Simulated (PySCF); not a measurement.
Gas-phase reaction: 3 NH₃ + C₃H₆ (cyclic) ⇌ 3 CH₃NH₂

Energies from PySCF, thermal terms from the rigid-rotor harmonic-oscillator model, ideal gas at 1 bar. † marks an energy on the PBE0/def2-TZVP geometry and frequencies; other levels use their own. MP2 freezes the core. 6-31G* has spherical d functions here. All species are closed-shell singlets. MP2 isn't extrapolated to the basis-set limit.

```tsv
level	ΔH°(298 K), kJ
HF/6-31G*	…
HF/def2-TZVP†	…
M06-2X/def2-TZVP†	10
MP2/def2-SVP†	…
MP2/def2-TZVPP†	27
PBE0/def2-QZVP†	14
PBE0/def2-SVP†	…
r2SCAN/def2-TZVP†	11
LDA/def2-TZVP†	-8
ωB97M-V/def2-TZVP†	10
```

Question: Complete the blanks.

Answer: 
- HF/6-31G*, ΔH°(298 K), kJ: -32
- HF/def2-TZVP†, ΔH°(298 K), kJ: -2
- MP2/def2-SVP†, ΔH°(298 K), kJ: 1
- PBE0/def2-SVP†, ΔH°(298 K), kJ: -21
